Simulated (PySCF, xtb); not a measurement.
trifluoroiodomethane (CF3I), SMILES FC(F)(I)F.

Harmonic wavenumbers (cm⁻¹) from GFN2-xTB run with xtb at its own minimum, in rising order: 255, 255, 275, 477, 477, 660, 1017, 1112, 1112.

What does PBE-D3(BJ)/def2-SVP (PySCF) give at its own minimum? (An estimate is asked for; the answer gives what the named calculation found.)

256, 256, 264, 525, 525, 726, 1036, 1203, 1203. Paired by order, the mean absolute difference is 42 cm⁻¹ and the zero-point energies are 8.1 and 8.6 kcal/mol.
